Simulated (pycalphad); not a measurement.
**Phase fractions of Fe-1.013Ti (wt.%)**

Computed with pycalphad from the COST 507 light-alloy database (1999), at 1 atm. These are 1990s assessments: newer ones move some temperatures and phases. Phase fractions are per mole of atoms. Kinetics are ignored, which matters at the lower temperatures.

```csv
T (K),liquid,bcc,fcc,LAVES_C14
1830,1.000,-,-,-
1750,-,1.000,-,-
1470,-,___,___,-
1390,-,0.841,0.159,-
1310,-,1.000,-,-
870,-,0.995,-,0.005
790,-,___,-,___
710,-,0.976,-,0.024
630,-,0.971,-,0.029
550,-,0.968,-,0.032
```

Complete the blanks.


- 1470, bcc: 0.962
- 1470, fcc: 0.038
- 790, bcc: 0.983
- 790, LAVES_C14: 0.017

Database names, with the compositions (at.%) that they take in these runs: LAVES_C14: Fe 67-69 Ti 31-33.
